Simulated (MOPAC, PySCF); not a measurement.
Constitutional and geometric isomers with formula CH7B2N. Isolated molecules, 0 K electronic values unless said otherwise. One relaxed conformer stands for each flexible species; it need not be the lowest. Strings in code marks are SMILES.

Quantity: vertical ionisation energy (energy after one electron is removed minus that of the parent at the parent's geometry), in eV.

Level 1: PBE-D3(BJ)/def2-TZVP // B3LYP-D3(BJ)/def2-TZVP (PySCF)
Level 2: minus the HOMO energy of AM1 // B3LYP-D3(BJ)/def2-TZVP (MOPAC)
Level 3: minus the HOMO energy of HF/6-31G* // B3LYP-D3(BJ)/def2-TZVP (PySCF)
Level 4: minus the HOMO energy of PBE-D3(BJ)/def2-TZVP // B3LYP-D3(BJ)/def2-TZVP (PySCF)

```csv
species,level 1,level 2,level 3,level 4
`BB(C)N`,9.64,9.99,10.79,6.36
`BBCN`,8.62,9.60,9.98,5.21
`BCBN`,10.08,10.61,11.44,7.02
`BBNC`,9.59,9.98,10.76,6.46
`BC(B)N`,9.24,9.56,10.19,5.63
```
